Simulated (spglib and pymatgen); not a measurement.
Consider the following.

```
Sm2GaNi2
1.0
   -2.11816     2.68025     4.18841
    2.11816    -2.68025     4.18841
    2.11816     2.68025    -4.18841
Sm Ga Ni
2 1 2
Direct
  0.29880   0.29880   0.00000
  0.70120   0.70120   0.00000
  0.00000   0.50000   0.50000
  0.73706   0.00000   0.73706
  0.26294   0.00000   0.26294
```

Problem. Find the space group, the conventional cell and the occupied Wyckoff positions.

Solution. Orthorhombic, point group mmm, Pearson symbol oI10; the primitive cell holds 5 atoms. Sites, in one of the equivalent choices of origin:

Space group Immm (No. 71); a = 4.2363 Å, b = 5.3605 Å, c = 8.3768 Å, α = 90.00°, β = 90.00°, γ = 90.00°

```json
[
 {"atom": "Sm", "site": "4i", "symmetry": "mm2", "x": "0.0000", "y": "0.0000", "z": "0.2988"},
 {"atom": "Ga", "site": "2b", "symmetry": "mmm", "x": "0.5000", "y": "0.0000", "z": "0.0000"},
 {"atom": "Ni", "site": "4g", "symmetry": "m2m", "x": "0.0000", "y": "0.2629", "z": "0.0000"}
]
```

The structure is the DFT-relaxed one (GGA, GGA+U or r2SCAN) of Materials Project entry mp-1206871. Analysis: spglib and pymatgen, 0.01 Å.
